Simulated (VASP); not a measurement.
# YCo5: the relaxed cell at several levels of theory, part 2 of 2

Which functional gives which lattice for YCo5? The starting structure is a measured crystal structure from the Crystallography Open Database. The first relaxation on each setting starts from this cell expanded by 3 % in volume.

VASP 6.6.1.

Results so far: PBEsol 13.06 Å³ an atom.

## 3. Relaxation with LDA

Level of this step: LDA, spin-polarised from a ferromagnetic start; plane waves and PAW (Y_sv, Co) (VASP).

LDA, the lowest rung, knows the local density alone. This run starts from the cell of an earlier relaxation, which isn't shown; the restart sets up the plane waves anew.

The input, INCAR:

```
SYSTEM = YCo5
PREC = Accurate
ENCUT = 450
EDIFF = 1E-06
NELM = 100
ISMEAR = 1
SIGMA = 0.15
LREAL = .FALSE.
ALGO = Normal
GGA = CA
NBANDS = 43
ISPIN = 2
MAGMOM = 0 2 2 2 2 2
LASPH = .TRUE.
LMAXMIX = 4
LORBIT = 11
LWAVE = .FALSE.
LCHARG = .FALSE.
KPAR = 8
IBRION = 2
NSW = 50
ISIF = 3
EDIFFG = -0.006
```

The input, POSCAR:

```
YCo5
1.0
    4.7525805631      0.0000000000      0.0000000000
   -2.3762902815      4.1158555012      0.0000000000
    0.0000000000      0.0000000000      3.8041815138
Y Co
1 5
Direct
    0.0000000000      0.0000000000      0.0000000000
    0.0000000000      0.5000000000      0.5000000000
    0.5000000000      0.5000000000      0.5000000000
    0.5000000000      0.0000000000      0.5000000000
    0.6666666667      0.3333333333      0.0000000000
    0.3333333333      0.6666666667      0.0000000000
```

The input, KPOINTS:

```
Automatic mesh
0
Gamma
9 9 8
0 0 0
```

PAW data sets: Y_sv and Co (LDA family, release 64).

On the command line:

```console
> mpirun -np 8 vasp_std
```

What it wrote:

```text
[banner, memory and clock lines left out]
running    8 mpi-ranks, on    1 nodes
[...]
[... a notice as in an earlier step ...]

 LDA part: xc-table for (Slater(with rela. corr.)+CA(PZ))
 , standard interpolation
 POSCAR, INCAR and KPOINTS ok, starting setup
[...]
entering main loop
       N       E                     dE             d eps       ncg     rms          rms(c)
DAV:   1     0.416570333243E+03    0.41657E+03   -0.22180E+04 10320   0.153E+03
DAV:   2    -0.191899149662E+02   -0.43576E+03   -0.41078E+03 10320   0.354E+02
DAV:   3    -0.530368899853E+02   -0.33847E+02   -0.30932E+02 11422   0.121E+02
DAV:   4    -0.545308699539E+02   -0.14940E+01   -0.14788E+01 15744   0.217E+01
[...]
DAV:  17    -0.482277354227E+02   -0.31406E-04   -0.59185E-04 13012   0.358E-01    0.901E-02
DAV:  18    -0.482277351868E+02    0.23585E-06   -0.75111E-05 12502   0.567E-02    0.416E-02
DAV:  19    -0.482277345753E+02    0.61151E-06   -0.55353E-06 10560   0.218E-02
   1 F= -.48227735E+02 E0= -.48228226E+02  d E =-.482277E+02  mag=     4.4072
[... from here on, the cycles between the ionic steps are left out ...]
   2 F= -.48227742E+02 E0= -.48228378E+02  d E =-.778845E-05  mag=     4.3708
   3 F= -.48227781E+02 E0= -.48228356E+02  d E =-.465637E-04  mag=     4.3832
   4 F= -.48227763E+02 E0= -.48228270E+02  d E =-.284140E-04  mag=     4.3960
   5 F= -.48227753E+02 E0= -.48228237E+02  d E =-.180089E-04  mag=     4.3991
   6 F= -.48227757E+02 E0= -.48228245E+02  d E =-.228547E-04  mag=     4.3987
   7 F= -.48227761E+02 E0= -.48228254E+02  d E =-.262529E-04  mag=     4.3978
   8 F= -.48227763E+02 E0= -.48228256E+02  d E =-.279256E-04  mag=     4.3976
   9 F= -.48227761E+02 E0= -.48228256E+02  d E =-.268576E-04  mag=     4.3974
  10 F= -.48227781E+02 E0= -.48228325E+02  d E =-.195338E-04  mag=     4.3877
  11 F= -.48227655E+02 E0= -.48228356E+02  d E =0.106010E-03  mag=     4.3579
  12 F= -.48227766E+02 E0= -.48228391E+02  d E =-.492848E-05  mag=     4.3741
  13 F= -.48227780E+02 E0= -.48228358E+02  d E =-.189254E-04  mag=     4.3827
  14 F= -.48227781E+02 E0= -.48228347E+02  d E =-.196232E-04  mag=     4.3843
  15 F= -.48227781E+02 E0= -.48228341E+02  d E =-.196570E-04  mag=     4.3855
[...]
reached required accuracy - stopping structural energy minimisation
```

Elapsed: 5.9 min, on 8 MPI ranks of Intel Xeon Platinum 8559C (Emerald Rapids), shared host; peak memory 3 GiB; 47 min of CPU time.

From OUTCAR (step 3):

```text
  Total        0.0267940      0.0267940      0.0176500      0.0000000     -0.0000000      0.0000000
  in kB        0.5774715      0.5774715      0.3803966      0.0000000     -0.0000000      0.0000000
  external PRESSURE =       0.5117798 kB  Pullay stress =       0.0000000 kB

 POSITION                                       TOTAL-FORCE (eV/Angst)
 -----------------------------------------------------------------------------------
      0.00000      0.00000      0.00000        -0.000000      0.000000      0.000000
     -1.18783      2.05738      1.90121        -0.000000      0.000000      0.000000
      1.18783      2.05738      1.90121        -0.000000     -0.000000      0.000000
      2.37565     -0.00000      1.90121        -0.000000      0.000000      0.000000
      2.37565      1.37159      0.00000        -0.000000      0.000000     -0.000000
     -0.00000      2.74317      0.00000         0.000000     -0.000000      0.000000
 -----------------------------------------------------------------------------------
    total drift:                                0.000000      0.000000      0.000000

  FREE ENERGIE OF THE ION-ELECTRON SYSTEM (eV)
  ---------------------------------------------------
  free  energy   TOTEN  =       -48.2277810899 eV

  energy  without entropy=      -48.2294596144  energy(sigma->0) =      -48.22834060

 magnetization (x)
# of ion       s       p       d       f       tot
--------------------------------------------------
    1       -0.012  -0.033  -0.104   0.001  -0.148
    2       -0.004  -0.016   0.844   0.000   0.825
    3       -0.004  -0.016   0.844   0.000   0.825
    4       -0.004  -0.016   0.844   0.000   0.825
    5        0.005  -0.012   1.044   0.000   1.036
    6        0.005  -0.012   1.044   0.000   1.036
--------------------------------------------------
tot         -0.013  -0.104   4.516   0.001   4.399

[... 2 parts as in an earlier step ...]

[... 2 further parts left out ...]
[key lines of the parts left out:]
E-fermi :   8.6830
```

With LDA the relaxed cell holds 12.390 Å³ an atom, -11.60 % against the measured cell, with a = 4.751 Å and c = 3.802 Å. That is -5.16 % from PBEsol.

## 4. Relaxation with PBE

PBE, the usual starting point, adds the gradient of the density. This run starts from the cell of an earlier relaxation, which isn't shown and was stopped at its time limit.

INCAR, as its differences from that of step 3:

```diff
@@ -9,3 +9,3 @@
 ALGO = Normal
-GGA = CA
+GGA = PE
 NBANDS = 43
```

POSCAR, as its differences from that of step 3:

```diff
@@ -2,5 +2,5 @@
 1.0
-    4.7525805631      0.0000000000      0.0000000000
-   -2.3762902815      4.1158555012      0.0000000000
-    0.0000000000      0.0000000000      3.8041815138
+    4.9228994027      0.0000000000      0.0000000000
+   -2.4614497013      4.2633559430      0.0000000000
+    0.0000000000      0.0000000000      3.9578769674
 Y Co
```

KPOINTS is that of step 3.

Potentials, in the order of the species: Y_sv and Co (PBE family, release 64).

On the command line:

```console
> mpirun -np 8 vasp_std
```

What it wrote:

```text
[banner, memory and clock lines left out]
running    8 mpi-ranks, on    1 nodes
[...]
[... a notice as in an earlier step ...]

 LDA part: xc-table for (Slater+PW92), standard interpolation
 POSCAR, INCAR and KPOINTS ok, starting setup
[...]
entering main loop
       N       E                     dE             d eps       ncg     rms          rms(c)
DAV:   1     0.405407791262E+03    0.40541E+03   -0.22253E+04 10320   0.147E+03
DAV:   2    -0.156478783011E+02   -0.42106E+03   -0.39795E+03 10326   0.344E+02
DAV:   3    -0.467576293668E+02   -0.31110E+02   -0.28156E+02 11653   0.114E+02
DAV:   4    -0.481905016760E+02   -0.14329E+01   -0.14182E+01 15613   0.200E+01
[...]
DAV:  18    -0.422565081689E+02    0.25621E-05   -0.92679E-06 13827   0.440E-02    0.229E-02
DAV:  19    -0.422565067709E+02    0.13979E-05   -0.48937E-06  9256   0.214E-02    0.475E-03
DAV:  20    -0.422565070770E+02   -0.30611E-06   -0.80502E-07  5946   0.830E-03
   1 F= -.42256507E+02 E0= -.42254297E+02  d E =-.422565E+02  mag=     7.0388
[...]
DAV:  11    -0.422575442971E+02    0.61643E-06   -0.28011E-06 11147   0.132E-02
   2 F= -.42257544E+02 E0= -.42255473E+02  d E =-.103722E-02  mag=     6.9640
 trial-energy change:   -0.001037  1 .order   -0.000969   -0.009742    0.007803
 step:   0.5610(harm=  0.5552)  dis= 0.00000  next Energy=   -42.259251 (dE=-0.274E-02)
[...]
N       E                     dE             d eps       ncg     rms          rms(c)
DAV:   1    -0.422966366708E+02   -0.39092E-01   -0.42989E-01 12535   0.639E+00    0.207E+00
DAV:   2    -0.423136054599E+02   -0.16969E-01   -0.35491E-01 12182   0.688E+00    0.256E+00
DAV:   3    -0.422628539514E+02    0.50752E-01   -0.10942E-01 12154   0.445E+00    0.105E+00
DAV:   4    -0.422622456058E+02    0.60835E-03   -0.17654E-02 12483   0.253E+00    0.899E-01
[...]
DAV:   8    -0.422593459366E+02    0.20939E-04   -0.94360E-05 17169   0.854E-02    0.461E-02
DAV:   9    -0.422593500100E+02   -0.40734E-05   -0.25666E-05 16717   0.315E-02    0.279E-02
DAV:  10    -0.422593505103E+02   -0.50030E-06   -0.37075E-06 13670   0.165E-02
   3 F= -.42259351E+02 E0= -.42257199E+02  d E =-.284343E-02  mag=     6.9954
[...]
reached required accuracy - stopping structural energy minimisation
```

It took 3 min on 8 MPI ranks; peak memory 3.4 GiB.

From OUTCAR (step 4):

```text
  Total       -0.0178281     -0.0178281     -0.0007896     -0.0000000     -0.0000000     -0.0000000
  in kB       -0.3468211     -0.3468211     -0.0153599     -0.0000000     -0.0000000     -0.0000000
  external PRESSURE =      -0.2363341 kB  Pullay stress =       0.0000000 kB

 POSITION                                       TOTAL-FORCE (eV/Angst)
 -----------------------------------------------------------------------------------
     -0.00000      0.00000     -0.00000         0.000000     -0.000000     -0.000000
     -1.22744      2.12598      1.97257         0.000000     -0.000000     -0.000000
      1.22744      2.12598      1.97257         0.000000     -0.000000     -0.000000
      0.00000      4.25196      1.97257         0.000000      0.000000     -0.000000
      2.45487      1.41732      0.00000        -0.000000      0.000000      0.000000
     -0.00000      2.83464     -0.00000         0.000000     -0.000000     -0.000000
 -----------------------------------------------------------------------------------
    total drift:                                0.000000      0.000000      0.000000

  FREE ENERGIE OF THE ION-ELECTRON SYSTEM (eV)
  ---------------------------------------------------
  free  energy   TOTEN  =       -42.2593505103 eV

  energy  without entropy=      -42.2528966306  energy(sigma->0) =      -42.25719922

 magnetization (x)
# of ion       s       p       d       f       tot
--------------------------------------------------
    1       -0.016  -0.084  -0.229  -0.003  -0.332
    2       -0.005  -0.038   1.565   0.000   1.522
    3       -0.005  -0.038   1.565   0.000   1.522
    4       -0.005  -0.038   1.565   0.000   1.522
    5        0.002  -0.043   1.533   0.000   1.492
    6        0.002  -0.043   1.533   0.000   1.492
--------------------------------------------------
tot         -0.028  -0.285   7.531  -0.003   7.216

[... 2 parts as in an earlier step ...]

[... 2 further parts left out ...]
[key lines of the parts left out:]
E-fermi :   7.9664
```

With PBE the relaxed cell holds 13.726 Å³ an atom, -2.07 % against the measured cell, with a = 4.910 Å and c = 3.945 Å. That is +5.07 % from PBEsol.

## 5. Relaxation with PBEsol + D3(BJ)

D3 with Becke-Johnson damping keeps a finite attraction at short range. This run starts from the cell of an earlier relaxation, which isn't shown; the restart sets up the plane waves anew.

INCAR, as its differences from that of step 4:

```diff
@@ -9,3 +9,4 @@
 ALGO = Normal
-GGA = PE
+GGA = PS
+IVDW = 12
 NBANDS = 43
```

POSCAR, as its differences from that of step 4:

```diff
@@ -2,5 +2,5 @@
 1.0
-    4.9228994027      0.0000000000      0.0000000000
-   -2.4614497013      4.2633559430      0.0000000000
-    0.0000000000      0.0000000000      3.9578769674
+    4.7764131737      0.0000000000      0.0000000000
+   -2.3882065868      4.1364951474      0.0000000000
+    0.0000000000      0.0000000000      3.8652338154
 Y Co
```

KPOINTS is that of step 4.

On the command line:

```console
> mpirun -np 8 vasp_std
```

What it wrote:

```text
[banner, memory and clock lines left out]
running    8 mpi-ranks, on    1 nodes
[...]
[... a notice as in an earlier step ...]

 [... a notice as in an earlier step ...]

 LDA part: xc-table for (Slater+PW92), standard interpolation
 POSCAR, INCAR and KPOINTS ok, starting setup
[...]
entering main loop
       N       E                     dE             d eps       ncg     rms          rms(c)
DAV:   1     0.410086658929E+03    0.41009E+03   -0.22187E+04 10320   0.151E+03
DAV:   2    -0.187688880824E+02   -0.42886E+03   -0.40390E+03 10326   0.350E+02
DAV:   3    -0.515809219455E+02   -0.32812E+02   -0.29888E+02 11441   0.118E+02
DAV:   4    -0.530568409678E+02   -0.14759E+01   -0.14608E+01 15384   0.210E+01
[...]
DAV:  39    -0.460288369842E+02   -0.39951E-05   -0.11467E-06  5410   0.168E-02    0.175E-02
DAV:  40    -0.460288384489E+02   -0.14647E-05   -0.78042E-07  5283   0.899E-03    0.995E-03
DAV:  41    -0.460288387312E+02   -0.28230E-06   -0.39124E-07  5271   0.401E-03
[...]
2 F= -.48490428E+02 E0= -.48489977E+02  d E =0.150500E-04  mag=     6.6997
   5 F= -.48490368E+02 E0= -.48489925E+02  d E =0.750632E-04  mag=     6.6983
   9 F= -.48490479E+02 E0= -.48489992E+02  d E =-.565265E-04  mag=     6.7039
  13 F= -.48489678E+02 E0= -.48489130E+02  d E =0.744178E-03  mag=     6.7162
  17 F= -.48486941E+02 E0= -.48486651E+02  d E =0.273690E-02  mag=     6.6752
  21 F= -.48490313E+02 E0= -.48489881E+02  d E =-.634724E-03  mag=     6.6971
  25 F= -.48490191E+02 E0= -.48489697E+02  d E =0.122305E-03  mag=     6.7106
  29 F= -.48490197E+02 E0= -.48489795E+02  d E =0.187352E-03  mag=     6.6951
  33 F= -.48490177E+02 E0= -.48489759E+02  d E =0.206681E-03  mag=     6.6950
  37 F= -.48490246E+02 E0= -.48489752E+02  d E =-.683087E-04  mag=     6.7099
  41 F= -.48490453E+02 E0= -.48489972E+02  d E =-.275501E-03  mag=     6.7056
  45 F= -.48490001E+02 E0= -.48489598E+02  d E =0.451290E-03  mag=     6.6929
  48 F= -.48490336E+02 E0= -.48489897E+02  d E =-.222266E-03  mag=     6.6976
[...]
hard stop encountered!  aborting job ...
[...]
|     The electronic self-consistency was not achieved in the given           |
[...]
soft stop encountered!  aborting job ...
  49 F= -.48490483E+02 E0= -.48490015E+02  d E =-.140505E-02  mag=     6.7023
 deleting file STOPCAR
```

It took 25 min on 8 MPI ranks; peak memory 3.4 GiB.

The run was stopped at its time limit, after 49 ionic steps.

## 6. Relaxation with r2SCAN

r2SCAN adds the kinetic-energy density, costs more than a GGA and is run with LASPH. This run starts from the cell of an earlier relaxation, which isn't shown and was stopped at its time limit.

INCAR, as its differences from that of step 5:

```diff
@@ -9,4 +9,4 @@
 ALGO = Normal
-GGA = PS
-IVDW = 12
+METAGGA = R2SCAN
+LASPH = .TRUE.
 NBANDS = 43
@@ -14,3 +14,2 @@
 MAGMOM = 0 2 2 2 2 2
-LASPH = .TRUE.
 LMAXMIX = 4
```

POSCAR, as its differences from that of step 5:

```diff
@@ -2,5 +2,5 @@
 1.0
-    4.7764131737      0.0000000000      0.0000000000
-   -2.3882065868      4.1364951474      0.0000000000
-    0.0000000000      0.0000000000      3.8652338154
+    4.9497002912      0.0000000000      0.0000000000
+   -2.4748501456      4.2865661934      0.0000000000
+    0.0000000000      0.0000000000      3.8978903192
 Y Co
```

KPOINTS is that of step 5.

On the command line:

```console
> mpirun -np 8 vasp_std
```

What it wrote:

```text
[banner, memory and clock lines left out]
running    8 mpi-ranks, on    1 nodes
[...]
[... a notice as in an earlier step ...]

 [... a notice as in an earlier step ...]

 LDA part: xc-table for (None), standard interpolation
 POSCAR, INCAR and KPOINTS ok, starting setup
[...]
entering main loop
       N       E                     dE             d eps       ncg     rms          rms(c)
DAV:   1     0.366019063039E+03    0.36602E+03   -0.22973E+04 10320   0.152E+03
DAV:   2    -0.689698414870E+02   -0.43499E+03   -0.40943E+03 10329   0.354E+02
DAV:   3    -0.103175009987E+03   -0.34205E+02   -0.31137E+02 11523   0.121E+02
DAV:   4    -0.104927937684E+03   -0.17529E+01   -0.17281E+01 16123   0.217E+01
[...]
DAV:  20    -0.869446754267E+02   -0.30501E-05   -0.10759E-05 11867   0.356E-02    0.125E-02
DAV:  21    -0.869446782504E+02   -0.28237E-05   -0.42581E-06 11277   0.237E-02    0.774E-03
DAV:  22    -0.869446789292E+02   -0.67880E-06   -0.22036E-06  7444   0.166E-02
[...]
2 F= -.86944791E+02 E0= -.86942012E+02  d E =-.111678E-03  mag=     7.8764
 trial-energy change:   -0.000112  1 .order   -0.000110   -0.001586    0.001366
 step:   0.5373(harm=  0.5373)  dis= 0.00000  next Energy=   -86.945105 (dE=-0.426E-03)
[...]
N       E                     dE             d eps       ncg     rms          rms(c)
DAV:   1    -0.869514186426E+02   -0.66282E-02   -0.74344E-02 11919   0.273E+00    0.858E-01
DAV:   2    -0.869520727362E+02   -0.65409E-03   -0.50035E-02 12272   0.284E+00    0.106E+00
DAV:   3    -0.869485123809E+02    0.35604E-02   -0.16746E-02 12356   0.279E+00    0.102E+00
DAV:   4    -0.869450283420E+02    0.34840E-02   -0.66090E-03 12041   0.194E+00    0.114E-01
DAV:   5    -0.869451616056E+02   -0.13326E-03   -0.13823E-03 13376   0.280E-01    0.137E-01
DAV:   6    -0.869451081746E+02    0.53431E-04   -0.17586E-04 16392   0.142E-01    0.923E-02
DAV:   7    -0.869451095715E+02   -0.13970E-05   -0.14049E-05 14130   0.315E-02    0.701E-02
DAV:   8    -0.869451143160E+02   -0.47445E-05   -0.21101E-05 18510   0.731E-02    0.186E-02
DAV:   9    -0.869451137785E+02    0.53756E-06   -0.50943E-06 11710   0.218E-02
   3 F= -.86945114E+02 E0= -.86942305E+02  d E =-.434849E-03  mag=     7.8844
[...]
reached required accuracy - stopping structural energy minimisation
```

Run time: 7.5 min. Hardware: 8 MPI ranks; peak memory 3.6 GiB; 59 min of CPU time.

OUTCAR, selected parts (step 6):

```text
  Total        0.0352132      0.0352132      0.0288330      0.0000000     -0.0000000      0.0000000
  in kB        0.6844347      0.6844347      0.5604222      0.0000000     -0.0000000      0.0000000
  external PRESSURE =       0.6430972 kB  Pullay stress =       0.0000000 kB

 POSITION                                       TOTAL-FORCE (eV/Angst)
 -----------------------------------------------------------------------------------
     -2.47236      4.28226     -0.00000        -0.000000     -0.000000      0.000000
     -1.23618      2.14113      1.94643        -0.000000     -0.000000      0.000000
      1.23618      2.14113      1.94643        -0.000000     -0.000000      0.000000
      0.00000      4.28226      1.94643        -0.000000     -0.000000      0.000000
      2.47236      1.42742     -0.00000         0.000000      0.000000     -0.000000
     -0.00000      2.85484     -0.00000        -0.000000     -0.000000      0.000000
 -----------------------------------------------------------------------------------
    total drift:                                0.000000      0.000000      0.000000

  FREE ENERGIE OF THE ION-ELECTRON SYSTEM (eV)
  ---------------------------------------------------
  free  energy   TOTEN  =       -86.9451137785 eV

  energy  without entropy=      -86.9366863972  energy(sigma->0) =      -86.94230465

 magnetization (x)
# of ion       s       p       d       f       tot
--------------------------------------------------
    1       -0.019  -0.138  -0.316  -0.007  -0.480
    2        0.000  -0.070   1.858   0.000   1.788
    3        0.000  -0.070   1.858   0.000   1.788
    4        0.000  -0.070   1.858   0.000   1.788
    5        0.011  -0.082   1.821   0.000   1.749
    6        0.011  -0.082   1.821   0.000   1.749
--------------------------------------------------
tot          0.002  -0.513   8.901  -0.007   8.383

[... 2 parts as in an earlier step ...]

[... 2 further parts left out ...]
[key lines of the parts left out:]
E-fermi :   8.1712
```

With r2SCAN the relaxed cell holds 13.738 Å³ an atom, -1.98 % against the measured cell, with a = 4.945 Å and c = 3.893 Å. That is +5.16 % from PBEsol.

## 7. All runs side by side

```csv
level,ended,volume (Å³/atom),against the measured cell (%),a (Å),c (Å),pressure left (GPa),core minutes
PBEsol,converged,13.064,-6.79,4.8237,3.89,-0.03,151.0
LDA,converged,12.39,-11.6,4.7513,3.8024,0.05,89.9
PBE,converged,13.726,-2.07,4.9097,3.9451,-0.02,225.0
PBEsol + D3(BJ),cut off by time,-,-,-,-,-,297.0
r2SCAN,converged,13.738,-1.98,4.9447,3.8929,0.06,262.0
```

Core minutes are wall time times ranks, summed over the relaxations behind a row (those for a bulk modulus apart), on shared hosts.

## 8. What came out

```json
{"volume, PBEsol": "13.06 Å³/atom", "volume, LDA": "12.39 Å³/atom", "volume, PBE": "13.73 Å³/atom", "volume, r2SCAN": "13.74 Å³/atom"}
```

**Reading.** Across 4 levels the volume of YCo5 spans 10.9 %, from 12.39 Å³ an atom (LDA) to 13.74 Å³ (r2SCAN). Against the measured volume of the starting structure, r2SCAN comes nearest (-2.0 %) and LDA lies farthest (-11.6 %). The measured cell holds zero-point expansion and, unless it was taken cold, thermal expansion, which the runs lack, so small differences decide nothing. The cell's total moment differs too, from 4.4 to 7.9 μB, so the levels compare different magnetic states. The largest site moment differs between levels, from 1.04 to 1.79 μB, which bears on the volume too. All runs keep the symmetry of the start, so they can't find a distortion of lower symmetry. No result to use came from PBEsol + D3(BJ). Further runs on this material are not shown.

[Lines on the potential files, build, host, timing and source positions are cut from VASP's logs without a mark.]

[Logs are printed without paths, hosts, clocks, repeated set-up lines and the standing remarks that a program may print on its own settings, such as how far it seeks lower states.]

[Hosts, paths, dates, database ids (printed as entryN), source tags and the programs' standing remarks are cut or masked in the printed files.]
